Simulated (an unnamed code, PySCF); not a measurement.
Process, species as SMILES: CCCF → [CH2]C + [CH2]F (the C-C bond at the site shown breaks; other sites are not compared here)
Structures are relaxed separately at B3LYP-D3(BJ)/def2-TZVP in the unnamed code, one conformer each, not searched for the lowest.
Geometry of the first species:
```xyz
11

C      1.5972     0.1985     0.1045
C      0.4634    -0.7788    -0.1922
C     -0.8764    -0.3178     0.3362
F     -1.2573     0.8787    -0.2853
H      1.3939     1.1739    -0.3382
H      1.7230     0.3383     1.1809
H      2.5435    -0.1649    -0.2985
H      0.3757    -0.9435    -1.2696
H      0.6749    -1.7544     0.2580
H     -0.8372    -0.1203     1.4111
H     -1.6624    -1.0486     0.1336
```

Quantity: bond dissociation energy (enthalpy at 298 K, with B3LYP-D3(BJ) rigid-rotor harmonic-oscillator terms from PySCF), in kcal/mol. Cores are frozen in the correlated levels unless marked. Open shells are spin-unrestricted. No spin-orbit coupling. No relativistic terms. CBS marks a two-point X^-3 extrapolation of the correlation energy; Hartree-Fock from the larger set. The bracket is a focal-point correction in the basis named.

```
level                                                     program  bond dissociation energy (kcal/mol)  minus last row
-------------------------------------------------  --------------  -----------------------------------  --------------
HF-D3(BJ)/def2-TZVPD                                PySCF + dftd3                                 69.7           -22.8
PBE-D4/def2-TZVPD                                 unnamed + dftd4                                 88.3            -4.2
r2SCANh-D4/def2-TZVPD                             unnamed + dftd4                                 82.5           -10.0
HSE06-D3(BJ)/def2-TZVPD                           unnamed + dftd3                                 87.7            -4.8
B2GP-PLYP/def2-TZVPD                                      unnamed                                 88.2            -4.3
PBE-QIDH/def2-TZVPD                                       unnamed                                 90.3            -2.2
RI-MP2/CBS(cc-pVTZ,cc-pVQZ)                               unnamed                                 96.9             4.4
SCS-MP2/cc-pVDZ                                           unnamed                                 91.9            -0.6
CCSD(T)/6-31G*                                            unnamed                                 91.0            -1.5
RI-MP2/CBS(cc-pVTZ,cc-pVQZ)+[CCSD(T)-MP2]/cc-pVTZ         unnamed                                 92.5             0.0
```
